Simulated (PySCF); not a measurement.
Gas-phase reaction: H₂CSiH₂ + C₃H₄ (allene) ⇌ Si + C₄H₈ (cis-2-butene)

Computed with PySCF and rigid-rotor harmonic-oscillator thermochemistry at 1 bar. S°(298 K) at PBE0/def2-TZVP differs from the NASA 1993 table for C₄H₈ (cis-2-butene) (-6 J/mol/K); whether the harmonic model or the table's entry is off was not settled. † marks an energy on the PBE0/def2-TZVP geometry and frequencies; other levels use their own. CCSD(T) freezes the core. 6-31G* has spherical d functions here. Open shells (unrestricted): Si (multiplicity 3, electronic degeneracy 9); the rest are closed-shell singlets. Spin-orbit splitting is ignored; it lowers the true energy and changes the entropy of Si. H₂CSiH₂: computed as isolated molecules; such fragments, hydroxides, amides, oligomers or adducts are transient or little studied in the gas. CCSD(T) isn't extrapolated to the basis-set limit. The harmonic model lacks anharmonicity and excited electronic states, which grow with temperature; levels with a mode under 35 cm⁻¹ are left out. Internal rotation in C₄H₈ (cis-2-butene) is treated as a harmonic vibration of one conformer, which makes the entropy rough.

ΔH° and ΔS° at 298 K: CCSD(T)/def2-SVP† 17 kJ, -23 J/K; HF/6-31G* -75 kJ, -21 J/K; M06-2X/def2-TZVP† 68 kJ, -23 J/K; PBE0/def2-SVP† 28 kJ, -23 J/K; PBE0/def2-TZVP 52 kJ, -23 J/K.

Question: With the heat capacities included, give log10 K (1 bar) at 500, 600, 1800, 2000, 2500 K from CCSD(T)/def2-SVP†, HF/6-31G*, M06-2X/def2-TZVP†, PBE0/def2-SVP†, PBE0/def2-TZVP.

Answer: 
```tsv
T (K)	CCSD(T)/def2-SVP†	HF/6-31G*	M06-2X/def2-TZVP†	PBE0/def2-SVP†	PBE0/def2-TZVP
500	-3.1	6.7	-8.3	-4.2	-6.7
600	-2.8	5.3	-7.2	-3.8	-5.8
1800	-2.0	0.8	-3.5	-2.3	-3.0
2000	-2.0	0.6	-3.3	-2.2	-2.9
2500	-1.8	0.2	-2.9	-2.1	-2.6
```
